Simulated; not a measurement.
A set of cells, compared by their volume per atom.

Cell A: ScSi (Cmcm), 4 atoms in the cell; this is a cell whose start was taken from, or built on, an entry of a structure database, and that this text hasn't matched to a measured one, k-point mesh 10×10×10 on the run's own vectors.
```yaml
crystal:
  lattice:
    - [0.00000, 0.00000, 3.66687]
    - [-3.99515, 0.00000, 0.00000]
    - [1.99757, -4.95625, 0.00000]
  atoms:
    - { symbol: Sc, position: [0.25000, 0.13911, 0.27822] }
    - { symbol: Sc, position: [0.75000, 0.86089, 0.72178] }
    - { symbol: Si, position: [0.25000, 0.41876, 0.83752] }
    - { symbol: Si, position: [0.75000, 0.58124, 0.16248] }
```

Cell B: YSi (Cmcm), 4 atoms in the cell; this is a cell whose start was taken from, or built on, an entry of a structure database, and that this text hasn't matched to a measured one, k-point mesh 10×8×8 on the run's own vectors.
```xyz
4
Lattice="0.0000 0.0000 3.8389 -4.2805 0.0000 0.0000 2.1403 -5.2818 0.0000" Properties=species:S:1:pos:R:3 pbc="T T T"
Y      0.0000    -1.4849     2.8792
Y     -2.1403    -3.7969     0.9597
Si     0.0000    -4.4776     2.8792
Si    -2.1403    -0.8042     0.9597
```

Plane-wave PAW calculations with the program, its default PAW set. Each column's cells are at rest at that level. No structure search was made; lower ones may exist. The meshes named are those of the closing points.

Values (Å³):

| cell | PBE | r2SCAN (own geometry) |
|---|---|---|
| A | 18.15 | 18.08 |
| B | 21.70 | 21.73 |

With PBE the value of B exceeds that of A by 3.55 Å³. With r2SCAN (own geometry) the value of B exceeds that of A by 3.65 Å³.
